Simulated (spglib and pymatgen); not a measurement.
The cell below is in an arbitrary setting: basis, origin, orientation and order of atoms are not standard.

```cif
data_Ba2NaO6Re
_chemical_formula_sum 'Ba2 Na1 O6 Re1'
_space_group_name_H-M_alt 'P 1'
_space_group_IT_number 1
_cell_length_a 5.95477
_cell_length_b 5.95477
_cell_length_c 5.95477
_cell_angle_alpha 60.000
_cell_angle_beta 90.000
_cell_angle_gamma 120.000
loop_
_space_group_symop_operation_xyz
  'x, y, z'
loop_
_atom_site_label
_atom_site_type_symbol
_atom_site_fract_x
_atom_site_fract_y
_atom_site_fract_z
_atom_site_occupancy
Ba1 Ba 0.32946 0.81635 0.82132 1
Ba2 Ba 0.82946 0.81635 0.32132 1
Na1 Na 0.57946 0.31635 0.07132 1
O1 O 0.30552 0.76847 0.34526 1
O2 O 0.85340 0.86423 0.79738 1
O3 O 0.30552 0.31635 0.34526 1
O4 O 0.85340 0.31635 0.79738 1
O5 O 0.30552 0.31635 0.79738 1
O6 O 0.85340 0.31635 0.34526 1
Re1 Re 0.07946 0.31635 0.57132 1
```

**Question.** Determine the space group and list the independent atoms.

**Answer.** Cubic, point group m-3m, Pearson symbol cF40; the primitive cell holds 10 atoms. Sites, in one of the equivalent choices of origin:

Space group Fm-3m (No. 225); a = b = c = 8.4213 Å, α = β = γ = 90.00°

```tsv
atom	site	symmetry	x	y	z
Na	4a	m-3m	0.0000	0.0000	0.0000
Ba	8c	-43m	0.2500	0.2500	0.2500
Re	4b	m-3m	0.5000	0.5000	0.5000
O	24e	4m.m	0.0000	0.0000	0.2739
```

The structure is the DFT-relaxed one (GGA, GGA+U or r2SCAN) of Materials Project entry mp-6798. Worked out with spglib and pymatgen to 0.01 Å.
